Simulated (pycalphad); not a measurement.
# Effect of Y content in Cu-Y

All values are pycalphad results on the COST 507 light-alloy database (1999) (1 atm), not direct measurements. These are 1990s assessments: newer ones move some temperatures and phases. Phase fractions are per mole of atoms.

```json
[
 {"alloy": "Cu-0.09791Y (wt.%)", "liquidus (°C)": "1084", "first solid": "FCC_A1", "solidus (°C)": "880", "phases at 527 °C": "FCC_A1 0.99, CU6Y 0.01"},
 {"alloy": "Cu-0.2796Y (wt.%)", "liquidus (°C)": "1082", "first solid": "FCC_A1", "solidus (°C)": "880", "phases at 527 °C": "FCC_A1 0.99, CU6Y 0.01"},
 {"alloy": "Cu-0.3773Y (wt.%)", "liquidus (°C)": "1081", "first solid": "FCC_A1", "solidus (°C)": "880", "phases at 527 °C": "FCC_A1 0.98, CU6Y 0.02"},
 {"alloy": "Cu-0.5587Y (wt.%)", "liquidus (°C)": "1080", "first solid": "FCC_A1", "solidus (°C)": "880", "phases at 527 °C": "FCC_A1 0.97, CU6Y 0.03"}
]
```

Database names, with the compositions (at.%) that they take in these runs: CU6Y: Cu 85-87 Y 13-15. FCC_A1 is fcc.
